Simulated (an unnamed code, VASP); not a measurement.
# SnGe2: VASP beside the unnamed code

Aim: how closely do two programs agree when they are given the same cell, functional and k mesh? The cell is generated by rule, not measured, and may not be a known phase. Of the first pair: The cell is taken from a series of runs on this material, whose earlier steps may have relaxed, scaled, displaced or heated it; both programs get it as it stands.

Method: plane waves, with VASP 6.6.1 beside it; PBEsol, in the unnamed code.

## Step 1: Starting point

The structure is cubic, space group Pn-3m (No. 224). Conventional cell: a = 5.948 Å, b = 5.948 Å, c = 5.948 Å, α = 90.00°, β = 90.00°, γ = 90.00°. Nearest to Sn lie 4 Ge at 2.58 Å. Ge has 2 Sn at 2.58 Å nearest. Farther neighbours are not listed.

## Step 2: VASP: relaxation of cell and atoms, PBEsol, pair 1

The relaxed volume is the usual yardstick between codes: in a stiff, nearly cubic crystal its relative difference is about their pressure difference at one cell divided by the bulk modulus.

Lines of VASP's logs that name or quote its potential files are left out.

File INCAR:

```
SYSTEM = SnGe2
PREC = Accurate
ENCUT = 500
EDIFF = 1E-07
NELM = 120
ISMEAR = 0
SIGMA = 0.1
LREAL = .FALSE.
ALGO = Normal
GGA = PS
NBANDS = 52
LORBIT = 11
LWAVE = .FALSE.
LCHARG = .FALSE.
ISIF = 3
IBRION = 2
NSW = 80
EDIFFG = -0.005
LASPH = .TRUE.
GGA_COMPAT = .FALSE.
NELMIN = 4
KPAR = 2
```

File POSCAR:

```
SnGe2
1.0
    5.9483260000      0.0000000000      0.0000000000
    0.0000000000      5.9483260000      0.0000000000
    0.0000000000      0.0000000000      5.9483260000
Sn Ge
2 4
Direct
    0.0000000000      0.0000000000      0.0000000000
    0.5000000000      0.5000000000      0.5000000000
    0.2500000841      0.2500000841      0.2500000841
    0.7500000841      0.7500000841      0.2500000841
    0.7500000841      0.2500000841      0.7500000841
    0.2500000841      0.7500000841      0.7500000841
```

File KPOINTS:

```
Automatic mesh
0
Gamma
6 6 6
0 0 0
```

PAW data sets: Sn_d and Ge_d (PBE family, release 64).

Started as:

```
> mpirun -np 2 vasp_std
```

Numbers of over 12 decimals in the logs are rounded to 6 here.

Output:

```text
[banner, memory and clock lines left out]
running    2 mpi-ranks, on    1 nodes
 distrk:  each k-point on    1 cores,    2 groups
 distr:  one band on    1 cores,    1 groups

 POSCAR found type information on POSCAR SnGe
 POSCAR found :  2 types and       6 ions
|                                                                             |
|               ----> ADVICE to this user running VASP <----                  |
|                                                                             |
|     You enforced a specific xc type in the INCAR file but a different       |
|     [... a line on the potential file left out ...]
|     I HOPE YOU KNOW WHAT YOU ARE DOING!                                     |
|                                                                             |

 LDA part: xc-table for (Slater+PW92), standard interpolation
 POSCAR, INCAR and KPOINTS ok, starting setup
 FFT: planning ... GRIDC
 FFT: planning ... GRID_SOFT
 FFT: planning ... GRID
 WAVECAR not read
 entering main loop
       N       E                     dE             d eps       ncg     rms          rms(c)
DAV:   1     0.905783983906E+03    0.90578E+03   -0.40338E+04  2420   0.330E+03
DAV:   2     0.172706538053E+03   -0.73308E+03   -0.71347E+03  2080   0.909E+02
DAV:   3    -0.621643572638E+01   -0.17892E+03   -0.17576E+03  2304   0.256E+02
DAV:   4    -0.210747932403E+02   -0.14858E+02   -0.14721E+02  2356   0.829E+01
DAV:   5    -0.215190139126E+02   -0.44422E+00   -0.44361E+00  2400   0.155E+01    0.461E+00
DAV:   6    -0.213476656456E+02    0.17135E+00   -0.29939E-01  2976   0.384E+00    0.246E+00
DAV:   7    -0.212725432790E+02    0.75122E-01   -0.18164E-01  2356   0.256E+00    0.251E-01
DAV:   8    -0.212740125141E+02   -0.14692E-02   -0.30409E-02  2364   0.116E+00    0.143E-01
DAV:   9    -0.212741668674E+02   -0.15435E-03   -0.16186E-03  2796   0.225E-01    0.768E-02
DAV:  10    -0.212741834719E+02   -0.16604E-04   -0.10407E-04  2992   0.888E-02    0.207E-02
DAV:  11    -0.212741905921E+02   -0.71202E-05   -0.15668E-05  2568   0.342E-02    0.436E-03
DAV:  12    -0.212741904218E+02    0.17025E-06   -0.15126E-06  2592   0.106E-02    0.240E-03
DAV:  13    -0.212741904908E+02   -0.68969E-07   -0.30717E-07  2024   0.573E-03
   1 F= -.21274190E+02 E0= -.21261361E+02  d E =-.212742E+02
 curvature:   0.00 expect dE= 0.000E+00 dE for cont linesearch  0.000E+00
 trial: gam= 0.00000 g(F)=  0.528E-41 g(S)=  0.512E-03 ort = 0.000E+00 (trialstep = 0.100E+01)
 search vector abs. value=  0.512E-03
 bond charge predicted
       N       E                     dE             d eps       ncg     rms          rms(c)
DAV:   1    -0.212860062362E+02   -0.11816E-01   -0.19727E-01  2588   0.497E+00    0.602E-01
DAV:   2    -0.212771254721E+02    0.88808E-02   -0.15053E-02  2568   0.137E+00    0.295E-01
DAV:   3    -0.212746172666E+02    0.25082E-02   -0.63007E-03  2712   0.774E-01    0.624E-02
DAV:   4    -0.212744587859E+02    0.15848E-03   -0.52576E-04  2600   0.248E-01    0.212E-02
DAV:   5    -0.212744544666E+02    0.43193E-05   -0.32823E-05  2768   0.475E-02    0.111E-02
DAV:   6    -0.212744547741E+02   -0.30746E-06   -0.20054E-06  2244   0.131E-02    0.393E-03
DAV:   7    -0.212744551193E+02   -0.34523E-06   -0.10071E-06  2288   0.111E-02    0.114E-03
DAV:   8    -0.212744552376E+02   -0.11828E-06   -0.70163E-08  1316   0.233E-03    0.140E-04
DAV:   9    -0.212744552092E+02    0.28418E-07   -0.15689E-08  1196   0.113E-03
   2 F= -.21274455E+02 E0= -.21261655E+02  d E =-.264718E-03
 trial-energy change:   -0.000265  1 .order   -0.000283   -0.000512   -0.000053
 step:   1.1575(harm=  1.1150)  dis= 0.00000  next Energy=   -21.274459 (dE=-0.269E-03)
 reached required accuracy - stopping structural energy minimisation
```

OUTCAR, selected parts (step 2):

```text
ion  position               nearest neighbor table
   1  0.000  0.000  0.000-   4 2.58   5 2.58   6 2.58   3 2.58
   2  0.500  0.500  0.500-   3 2.58   4 2.58   5 2.58   6 2.58
   3  0.250  0.250  0.250-   2 2.58   1 2.58
   4  0.750  0.750  0.250-   1 2.58   2 2.58
   5  0.750  0.250  0.750-   1 2.58   2 2.58
   6  0.250  0.750  0.750-   1 2.58   2 2.58

  LATTYP: Found a simple cubic cell.
 ALAT       =     5.9483260000

 Subroutine GETGRP returns: Found 48 space group operations
 (whereof 24 operations were pure point group operations)

The static configuration has the point symmetry T_d .
 The point group associated with its full space group is O_h .

 Found     20 irreducible k-points:

   k-points           NKPTS =     20   k-points in BZ     NKDIM =     20   number of bands    NBANDS=     52

   dimension x,y,z NGX =    48 NGY =   48 NGZ =   48
   dimension x,y,z NGXF=    96 NGYF=   96 NGZF=   96

   ENCUT  =  500.0 eV  36.75 Ry    6.06 a.u.  10.85 10.85 10.85*2*pi/ulx,y,z

   NELECT =      84.0000    total number of electrons

 k-points in reciprocal lattice and weights: Automatic mesh
   0.00000000  0.00000000  0.00000000       0.005
   0.16666667  0.00000000  0.00000000       0.028
   0.33333333  0.00000000  0.00000000       0.028
   0.50000000  0.00000000  0.00000000       0.014
   0.16666667  0.16666667  0.00000000       0.056
   0.33333333  0.16666667  0.00000000       0.111
   0.50000000  0.16666667  0.00000000       0.056
   0.33333333  0.33333333  0.00000000       0.056
   0.50000000  0.33333333  0.00000000       0.056
[...]
0.50000000  0.50000000  0.33333333       0.028
   0.50000000  0.50000000  0.50000000       0.005

 average (electrostatic) potential at core
       1-104.2319       2-104.2319       3 -76.5306       4 -76.5306       5 -76.5306
       6 -76.5306

 E-fermi :   2.6868

 k-point     1 :       0.0000    0.0000    0.0000
  band No.  band energies     occupation
    ...
     37      -0.0460      2.00000
     38      -0.0460      2.00000
     39       0.2047      2.00000
     40       1.0407      2.00000
     41       1.0407      2.00000
     42       3.3894      0.00000
     43       3.3894      0.00000
     44       3.3894      0.00000
     45       4.2424      0.00000
     46       4.2424      0.00000
    ...

 k-point     2 :       0.1667    0.0000    0.0000
  band No.  band energies     occupation
    ...
     37      -0.0806      2.00000
     38      -0.0806      2.00000
     39       1.1402      2.00000
     40       1.1814      2.00000
     41       1.2618      2.00000
     42       3.1010      0.00000
     43       3.1103      0.00000
     44       3.1103      0.00000
     45       4.1001      0.00000
     46       4.1001      0.00000
    ...

 k-point     3 :       0.3333    0.0000    0.0000
  band No.  band energies     occupation
    ...
     38      -0.1565      2.00000
     39       1.4338      2.00000
     40       1.5649      2.00000
     41       2.1641      2.00000
     42       2.5020      1.99104
     43       2.9456      0.00025
     44       2.9456      0.00025
     45       3.6414      0.00000
     46       3.6704      0.00000
     47       3.6704      0.00000
    ...

  Total       -0.0150297     -0.0150297     -0.0150297     -0.0000000      0.0000000     -0.0000000
  in kB       -0.1148163     -0.1148163     -0.1148163     -0.0000000      0.0000000     -0.0000000
  external PRESSURE =      -0.1148163 kB  Pullay stress =       0.0000000 kB

  energy-cutoff  :      500.00
  volume of cell :      209.73
      direct lattice vectors                 reciprocal lattice vectors
     5.941355878 -0.000000000  0.000000000     0.168311749  0.000000000  0.000000000
    -0.000000000  5.941355878 -0.000000000     0.000000000  0.168311749  0.000000000
    -0.000000000 -0.000000000  5.941355878    -0.000000000  0.000000000  0.168311749

 POSITION                                       TOTAL-FORCE (eV/Angst)
 -----------------------------------------------------------------------------------
     -0.00000      5.94136      5.94136         0.000000      0.000000      0.000000
      2.97068      2.97068      2.97068        -0.000000     -0.000000     -0.000000
      1.48534      1.48534      1.48534        -0.000000     -0.000000      0.000000
      4.45602      4.45602      1.48534         0.000000     -0.000000      0.000000
      4.45602      1.48534      4.45602         0.000000      0.000000      0.000000
      1.48534      4.45602      4.45602         0.000000      0.000000     -0.000000
 -----------------------------------------------------------------------------------
    total drift:                               -0.001250     -0.001250     -0.001250

  FREE ENERGIE OF THE ION-ELECTRON SYSTEM (eV)
  ---------------------------------------------------
  free  energy   TOTEN  =       -21.2744552092 eV

  energy  without entropy=      -21.2488541686  energy(sigma->0) =      -21.26165469

 reached required accuracy - stopping structural energy minimisation

 total charge
# of ion       s       p       d       tot
------------------------------------------
    1        1.213   1.159  10.027  12.399
    2        1.213   1.159  10.027  12.399
    3        1.257   0.931   9.981  12.169
    4        1.257   0.931   9.981  12.169
    5        1.257   0.931   9.981  12.169
    6        1.257   0.931   9.981  12.169
--------------------------------------------------
tot          7.456   6.043  59.978  73.476

[... 3 further parts left out ...]
```

CONTCAR:

```
SnGe2
   1.00000000000000
     5.9413558777974727   -0.0000000000000000    0.0000000000000000
    -0.0000000000000000    5.9413558777974727   -0.0000000000000000
    -0.0000000000000000   -0.0000000000000000    5.9413558777974727
  Sn              Ge
     2     4
Direct
     0.0000000000000000    1.0000000000000000    1.0000000000000000
     0.5000000000000000    0.5000000000000000    0.5000000000000000
     0.2500000841000016    0.2500000841000016    0.2500000841000016
     0.7500000841000016    0.7500000841000016    0.2500000841000016
     0.7500000841000016    0.2500000841000016    0.7500000841000016
     0.2500000841000016    0.7500000841000016    0.7500000841000016
```

## Step 3: unnamed code: relaxation of cell and atoms, PBEsol, pair 1

The unnamed code runs on its default PAW (the set named soft_2) files.

The same cell, functional, mesh and smearing now go to the unnamed code, which takes its cutoff from its data sets.

File input.yaml:

```yaml
crystal:
  lattice:
    - [5.9483263986, 0.0, 0.0]
    - [0.0, 5.9483263986, 0.0]
    - [0.0, 0.0, 5.9483263986]
  atoms:
    - { symbol: Sn, position: [0.0, 0.0, 0.0] }
    - { symbol: Sn, position: [0.5, 0.5, 0.5] }
    - { symbol: Ge, position: [0.25, 0.25, 0.25] }
    - { symbol: Ge, position: [0.75, 0.75, 0.25] }
    - { symbol: Ge, position: [0.75, 0.25, 0.75] }
    - { symbol: Ge, position: [0.25, 0.75, 0.75] }
kpoints:
  mp_grid: { grid: [6, 6, 6] }
hamiltonian:
  xc: pbesol
scf:
  occupations: { method: gaussian, width: 0.1 }
output:
  forces: true
  stress: true
  eigenvalues: true
relax:
  adjacent_minimum: "off"
  f_tol: 0.005
  max_steps: 80
  cell: { stress_tol: 0.05 }
```

Started as:

```
> dft run input.yaml --threads 8 --pin off --max-ram 14336MiB --backend cpu --events-out ev --progress --plain --runs-dir out
```

Output:

```text
Engine: dft, aarch64-unknown-linux-gnu
Pseudopotentials: kind: paw
Pseudopotential: Sn, paw, valence charge 14, recommended cutoff 420 eV (normal), Sn.paw
Pseudopotential: Ge, paw, valence charge 14, recommended cutoff 420 eV (normal), Ge.paw
Functional definition: PBEsol
  exchange = pbesol_x
  correlation = pbesol_c
Crystal: 6 atoms, lattice volume = 210.467 Å³
Basis set: ecut = 420 eV, 4067 PW (Γ), exchange–correlation on 80×80×80 points (8 copies of the dense FFT grid, shifted against one another)
Bands: 51, of which v1, the nominal top of the filled ones, is band 42 counted from 1 (41 counted from 0)
Symmetry: 48 space group operations
Space group: Pn-3m (ITA 224), of the structure as read, at distance tolerance 5.9e-5 Å
k-points: 20 of 216
Non-local potential: Sn, projectors of the file, l = 0: 2, l = 1: 2, l = 2: 2, l = 3: 2
Non-local potential: Ge, projectors of the file, l = 0: 2, l = 1: 2, l = 2: 3, l = 3: 1
PAW form: soft (Blöchl's): semilocal exchange-correlation on the pseudo side does not see the compensation charge
PAW frozen core: Sn, regenerated for the run's functional, and the local potential with it (the file was generated under x = pbe(κ = 0.804, μ = 0.219515), c = pbe(β = 0.066725))
PAW frozen core: Ge, regenerated for the run's functional, and the local potential with it (the file was generated under x = pbe(κ = 0.804, μ = 0.219515), c = pbe(β = 0.066725))
PAW one-centre angular grid: Sn, 590 points (default); XC on 64 Gauss nodes
PAW one-centre angular grid: Ge, 590 points (default); XC on 64 Gauss nodes
Initial density: superposition of atomic densities (neutral atoms: chi_scale 0, normalization atom), corrected by the library's trained network
Initial wavefunctions: pseudopotential atomic-orbital guess
Functional: x = pbesol(κ = 0.804, μ = 0.123457), c = pbesol(β = 0.046)
SCF iter   1: F=—  HF=-28906.562499 eV  |F-HF|=—  |Δ(HF+E_count)|=         —  Δρ=2.15e-3  dr2=1.21e-2  ethr=1.77e-3  ⟨swp⟩=7.7  Hψ=3994  notcnv=0
preconditioner: auto → LDOS  [metal: Δε(μ)=0.080 eV  Ē_g=6.865 eV  σ=0.100 eV  W_gap=0.40  n_scr=32 (ndim 8)  ℏωp=12.5 eV  f_vac=0.021  D(μ)=5.15/eV (n_scr^D=26)  β→1.0]
SCF iter   2: F=—  HF=-28906.556378 eV  |F-HF|=—  |Δ(HF+E_count)|=   6.12e-3  Δρ=4.14e-4  dr2=4.59e-4  ethr=1.45e-5  ⟨swp⟩=2.9  Hψ=2148  notcnv=0
SCF iter   3: F=—  HF=-28906.556433 eV  |F-HF|=—  |Δ(HF+E_count)|=   5.55e-5  Δρ=2.53e-4  dr2=1.51e-4  ethr=5.46e-7  ⟨swp⟩=2.0  Hψ=1819  notcnv=0
SCF iter   4: F=—  HF=-28906.556331 eV  |F-HF|=—  |Δ(HF+E_count)|=   1.02e-4  Δρ=1.01e-4  dr2=1.42e-5  ethr=1.79e-7  ⟨swp⟩=2.0  Hψ=1820  notcnv=0
SCF iter   5: F=—  HF=-28906.556422 eV  |F-HF|=—  |Δ(HF+E_count)|=   9.10e-5  Δρ=2.05e-5  dr2=1.11e-6  ethr=1.69e-8  ⟨swp⟩=2.0  Hψ=1819  notcnv=0
SCF iter   6: F=—  HF=-28906.556422 eV  |F-HF|=—  |Δ(HF+E_count)|=   2.12e-7  Δρ=7.63e-6  dr2=1.24e-7  ethr=1.32e-9  ⟨swp⟩=2.0  Hψ=1415  notcnv=0
SCF iter   7: F=-28906.556422 eV  HF=-28906.556422 eV  |F-HF|=7.66e-9  |Δ(HF+E_count)|=   3.24e-8  Δρ=2.05e-6  dr2=9.13e-9  ethr=1.19e-10  ⟨swp⟩=11.1  Hψ=4248  notcnv=0
SCF 1 converged in 7 iterations: F = -28906.556422 eV  dr2 = 9.13e-9
  greatest PAW one-centre occupation: 0.998 electrons in one spin orbital (limit 2), on the Ge atom at site 5 (counted from 0), in its partial waves of l = 2
relax step   1: F+E_penalty+E_count = -28906.55642214 eV  Δ(F+E_penalty+E_count) = +0.000e0 eV  max|allowed force component| = 1.156e-18 eV/Å  Δτ_max = 0.0000 Å  P = -0.020 GPa  Ω = 210.467 Å³  (7 SCF iters, dr2 threshold 1.00e-7 eV, accepted)
Initial density: handed on by an earlier stage of this run
Initial wavefunctions: pseudopotential atomic-orbital guess (no wavefunctions were taken with the density)
iter 1 solved again at ethr=6.17e-7 eV; its pass at ethr=3.10e-3 eV (dr2=5.18e-4 eV) is discarded
SCF iter   1: F=—  HF=-28906.556319 eV  |F-HF|=—  |Δ(HF+E_count)|=         —  Δρ=3.66e-6  dr2=1.52e-8  ethr=6.17e-7  ⟨swp⟩=3.0  Hψ=6165  notcnv=0
eigensolver tolerance schedule: the retry pair's looser diagonalisation over-reported the residual by 34075.82 of it (diagonalisation noise at an unbounded share of the residual, at the tolerance the schedule requests for it); recorded, not acted on — ethr = c·dr2/N_el stays at c = 1.0e-1
preconditioner: auto → LDOS  [metal: Δε(μ)=0.072 eV  Ē_g=6.859 eV  σ=0.100 eV  W_gap=0.36  n_scr=32 (ndim 8)  ℏωp=12.5 eV  f_vac=0.014  D(μ)=5.13/eV (n_scr^D=26)  β→1.0]
SCF iter   2: F=—  HF=-28906.556422 eV  |F-HF|=—  |Δ(HF+E_count)|=   1.04e-4  Δρ=4.29e-6  dr2=2.14e-8  ethr=1.81e-11  ⟨swp⟩=4.0  Hψ=2844  notcnv=0
SCF iter   3: F=—  HF=-28906.556422 eV  |F-HF|=—  |Δ(HF+E_count)|=   2.03e-8  Δρ=1.34e-6  dr2=3.44e-9  ethr=1.81e-11  ⟨swp⟩=2.0  Hψ=1859  notcnv=0
SCF iter   4: F=—  HF=-28906.556422 eV  |F-HF|=—  |Δ(HF+E_count)|=  8.04e-10  Δρ=7.32e-7  dr2=1.40e-9  ethr=4.10e-12  ⟨swp⟩=1.6  Hψ=1248  notcnv=0
SCF iter   5: F=—  HF=-28906.556422 eV  |F-HF|=—  |Δ(HF+E_count)|=  3.97e-10  Δρ=4.06e-7  dr2=4.34e-10  ethr=1.67e-12  ⟨swp⟩=2.4  Hψ=1871  notcnv=0
SCF iter   6: F=-28906.556422 eV  HF=-28906.556422 eV  |F-HF|=2.91e-11  |Δ(HF+E_count)|=  2.33e-10  Δρ=8.63e-8  dr2=1.39e-11  ethr=1.00e-12  ⟨swp⟩=5.6  Hψ=4231  notcnv=0
SCF 2 converged in 6 iterations: F = -28906.556422 eV  dr2 = 1.39e-11
relax step   2: F+E_penalty+E_count = -28906.55642215 eV  Δ(F+E_penalty+E_count) = -5.035e-9 eV  max|allowed force component| = 1.735e-18 eV/Å  Δτ_max = 0.0000 Å  P = -0.020 GPa  Ω = 210.467 Å³  stress off target by 2.02e-2 GPa  SCF on the basis re-selected at this cell (its energy is not comparable with the rows above)  (6 SCF iters)
basis re-selected at this cell: Δ(F+E_penalty+E_count) = -5.035e-9 eV, ΔP = +0.000 GPa vs the last step (what re-selecting the basis moved, of the pressure what is left beyond the Pulay correction that the steps carried, after the strain that the cell walked since its last selection, with what the two solves' SCF thresholds leave and, on support functions, any second-order correction that the steps lacked; it is no m [...]
SCF converged after 6 iterations
Free energy (F): -28906.556422 eV
Harris-Foulkes:  -28906.556422 eV  (|F-HF|=2.91e-11)
Internal energy: -28906.530763 eV  (E = F + TS)
E sigma→0 (E₀):  -28906.543593 eV
Entropy (-TS):   -0.025659 eV (-4.277 meV/atom)
Fermi energy:    4.920784 eV
--- Per-component energies (eV) ---
  E_band       = -1124.993476
  E_kinetic    = 809.096531
  E_local      = -13646.326550  (includes V_loc(G=0)·N_el)
  E_nonlocal   = 1605.738805
  E_hartree    = 6242.594431
  E_xc         = -1050.686564
  E_vxc        = -442.030220  (∫ρ·V_xc dr)
  E_paw        = -16032.666785  (= ΣΔE_a)
  E_vpaw       = -1936.662287  (= ΣTr[D̂ρ^β])
  E_aug_tail   = 0.001232  (compensation charges beyond the density's cutoff)
  E_ewald      = -6838.523287
  E_core_change = 4.241424  (= ΣΔE_core)
  E_smearing   = -0.025659  (= −TS)
  E_closure    = -0.000000  (closes the sum)
  Σ components = -28906.556422   (vs F -28906.556422, Δ=0.00e0)
--- Forces (eV/Å), atoms counted from 1 ---
  atom   1  Sn     0.00000000     0.00000000     0.00000000
  atom   2  Sn     0.00000000    -0.00000000     0.00000000
  atom   3  Ge    -0.00000000     0.00000000     0.00000000
  atom   4  Ge    -0.00000000     0.00000000     0.00000000
  atom   5  Ge    -0.00000000     0.00000000    -0.00000000
  atom   6  Ge    -0.00000000     0.00000000     0.00000000
  max |Σ_I F_I| component: 3.47e-18 eV/Å
--- Stress (GPa, compression-positive) ---
       -0.020224       0.000000      -0.000000
        0.000000      -0.020224       0.000000
       -0.000000       0.000000      -0.020224
  P = ⅓ Tr σ = -0.0202 GPa (-0.202 kbar)
--- Band table (eV; the first three rows and the last of 20) ---
  k-point 0: bands = [... 38 lower, 2.4211, 3.2847, 3.2847, 5.6244, 5.6244, 5.6244, 6.4714, 6.4714, ... 5 higher]
  k-point 1: bands = [... 38 lower, 3.3839, 3.4240, 3.4862, 5.3375, 5.3457, 5.3457, 6.3291, 6.3291, ... 5 higher]
  k-point 2: bands = [... 38 lower, 3.6766, 3.8039, 4.3886, 4.7410, 5.1806, 5.1806, 5.8711, 5.9023, ... 5 higher]
  k-point 19: bands = [... 38 lower, 2.9685, 4.7549, 4.7549, 4.7549, 6.4180, 6.4180, 6.6697, 6.6697, ... 5 higher]
--- Relaxed structure (1 steps of the walk, 1 accepted, 1 SCFs on fresh bases) ---
  F+E_penalty+E_count = -28906.55642215 eV   max|allowed force component| = 1.735e-18 eV/Å   (the final SCF, on the basis selected at the relaxed cell)
  cell:  # Å, volume = 210.4672 Å³
    - [5.9483263986, 0.0, 0.0]
    - [0.0, 5.9483263986, 0.0]
    - [0.0, 0.0, 5.9483263986]
  atoms:
    - { symbol: Sn, position: [0.0, 0.0, 0.0] }
    - { symbol: Sn, position: [0.5, 0.5, 0.5] }
    - { symbol: Ge, position: [0.25, 0.25, 0.25] }
    - { symbol: Ge, position: [0.750000, 0.750000, 0.25] }
    - { symbol: Ge, position: [0.750000, 0.25, 0.750000] }
    - { symbol: Ge, position: [0.25, 0.750000, 0.750000] }
```

Elapsed: 8.6 s, on 8 threads of Arm Neoverse N1, shared host; peak memory 0.88 GiB.

The column dr2 measures how far the density is from self-consistency, as an energy; F and HF (Harris–Foulkes) agree once it is small.

(Part 1 of 2 ends here.)

[Lines on the potential files, build, host, timing and source positions are cut from VASP's logs without a mark.]

[Logs are printed without paths, hosts, clocks, repeated set-up lines and the standing remarks that a program may print on its own settings, such as how far it seeks lower states.]

[Hosts, paths, dates, database ids (printed as entryN), source tags and the programs' standing remarks are cut or masked in the printed files.]

[VASP runs that did not converge can be left out without a line of their own.]
